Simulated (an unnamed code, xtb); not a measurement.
One start, two levels: Bi(CH3)3, start shape: pyramidal, angles summing to 284°.

```xyz
13

Bi     0.3720     0.7885     0.8299
C     -0.0842     1.3940    -1.2224
H      0.0804     2.4660    -1.3305
H      0.5646     0.8557    -1.9133
H     -1.1253     1.1623    -1.4472
C     -1.4631    -0.3766     1.0778
H     -2.0091    -0.4007     0.1347
H     -1.2106    -1.3939     1.3770
H     -2.0854     0.0834     1.8455
C      1.5884    -0.9303     0.2362
H      1.5500    -1.0465    -0.8470
H      2.6208    -0.7704     0.5475
H      1.2015    -1.8316     0.7116
```
Charge 0, spin multiplicity 1.

With GFN2-xTB in xtb 6.7.1 the first stationary point (minimum) lies 21.71 kJ/mol below the start; the intended bonds are there, in a shape that is pyramidal, angles summing to 276°; point group C3v.

Question: What does B3LYP (VWN5)-D3(BJ)/def2-TZVP with def2 ECPs, restricted (unnamed code) give from the same start?

Answer: The same connectivity: the first stationary point (first-order saddle, 100i cm⁻¹; Cs, pyramidal, angles summing to 279°, probably held by the symmetry of the start) lies 23.34 kJ/mol below the start; after following the imaginary mode down by a further 2.41 kJ/mol, the intended bonds are there, in a shape that is pyramidal, angles summing to 279°; point group C3v.
Bonds (Å): Bi1–C2 2.280, Bi1–C6 2.280, Bi1–C10 2.280, C2–H3 1.089, C2–H4 1.089, C2–H5 1.089, C6–H7 1.089, C6–H8 1.089, C6–H9 1.089, C10–H11 1.089, C10–H12 1.089, C10–H13 1.089; angles (°): C2–Bi1–C6 92.9, C2–Bi1–C10 92.9, C6–Bi1–C10 92.9, Bi1–C2–H3 109.3, Bi1–C2–H4 108.8, Bi1–C2–H5 109.3, H3–C2–H4 110.0, H3–C2–H5 109.6, H4–C2–H5 109.9, Bi1–C6–H7 108.8, Bi1–C6–H8 109.3, Bi1–C6–H9 109.3, H7–C6–H8 110.0, H7–C6–H9 110.0 (the first ones only). Spin–orbit coupling is left out, which matters for heavy atoms. Bonds are judged by distance (1.2 times the sum of covalent radii, 1.32 for bridging hydrogen, 1.5 where pieces are held stiffly; atoms across a flat four-ring of two O, N, S or halogen bridges, and doubly bridged s-block atoms, are not joined).
